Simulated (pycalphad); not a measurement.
An equivalent pycalphad script:

```python
from pycalphad import Database, equilibrium, calculate, variables as v
import numpy as np
db = Database('COST507.tdb')
comps = ['MG', 'AL', 'VA']
phases = ['ALMG_BETA', 'ALMG_EPS', 'ALMG_GAMMA', 'FCC_A1', 'HCP_A3', 'LIQUID']
eq = equilibrium(db, comps, phases, {v.X('AL'): 0.0508, v.T: np.arange(1050, 349, -25), v.P: 101325, v.N: 1}, output=['HM', 'SM'])
```

Source of the numbers: pycalphad with the COST 507 light-alloy database (1999); pressure 1 atm. The data set is of 1999 and partly superseded. Phase fractions are per mole of atoms. Kinetics are ignored, which matters at the lower temperatures.

Results at three of the temperatures:

```
T = 700.00 K, P = 101325 Pa, N = 1 mol of atoms
G = -28634 J/mol, H = 11346 J/mol, S = 57.11 J/(mol K)  (SER reference)
chemical potentials (J/mol): Mg -28264, Al -35546
phase             fraction      x(Mg)      x(Al)
HCP_A3              1.0000     0.9492     0.0508
```

```
T = 575.00 K, P = 101325 Pa, N = 1 mol of atoms
G = -21837 J/mol, H = 7773 J/mol, S = 51.50 J/(mol K)  (SER reference)
chemical potentials (J/mol): Mg -21606, Al -26155
phase             fraction      x(Mg)      x(Al)
HCP_A3              1.0000     0.9492     0.0508
```

```
T = 475.00 K, P = 101325 Pa, N = 1 mol of atoms
G = -16966 J/mol, H = 4731 J/mol, S = 45.68 J/(mol K)  (SER reference)
chemical potentials (J/mol): Mg -16753, Al -20939
phase             fraction      x(Mg)      x(Al)
HCP_A3              0.9405     0.9721     0.0279
ALMG_GAMMA          0.0595     0.5869     0.4131
```

Changes of the phase set, refined by bisection:

| T (°C) | phases above | phases below |
|---|---|---|
| 621.0 | liquid | hcp + liquid |
| 545.4 | hcp + liquid | hcp |
| 279.5 | hcp | ALMG_GAMMA + hcp |

Database names, with the compositions (at.%) that they take in these runs: ALMG_GAMMA: Mg 59 Al 41. HCP_A3 is hcp.
